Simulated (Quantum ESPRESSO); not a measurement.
```
AlCs2TlCl6
1.0
    0.00000     5.45758     5.45758
    5.45758     0.00000     5.45758
    5.45758     5.45758     0.00000
Cs Al Tl Cl
2 1 1 6
Direct
  0.75000   0.75000   0.75000
  0.25000   0.25000   0.25000
  0.00000   0.00000   0.00000
  0.50000   0.50000   0.50000
  0.78413   0.21587   0.21587
  0.21587   0.78413   0.78413
  0.21587   0.78413   0.21587
  0.78413   0.21587   0.78413
  0.21587   0.21587   0.78413
  0.78413   0.78413   0.21587
```
Geometry: a computed entry of the Materials Project; it was not checked against measured cells. It is Cs2AlTlCl6 in Fm-3m; whether this form has been observed was not checked. Stability against distortions was not tested.

A lattice sum over point charges, one formal value an element (Cs +1, Al +3, Tl +1, Cl -1), with no Sternheimer factor, costs far less than a self-consistent run. Taken along the main axis of each site's self-consistent tensor, it gives:

| site | V along that axis, point charges (a.u.) |
|---|---|
| Cl (atoms 5, 6, 7, 8, 9, 10) | 0.057 |

### Question
How do the values of a PBE PAW density (pw.x of a modified build of Quantum ESPRESSO, JTH datasets) with the all-electron reconstruction of Petrilli and co-workers compare?

### Answer
```csv
site,"Vzz, PAW (a.u.)",PAW over point charges
Cl,1.238,22
```
  Cores are frozen. Against all-electron runs on small test molecules, this scheme's |Vzz| missed by −3 to −9 % on Cl.
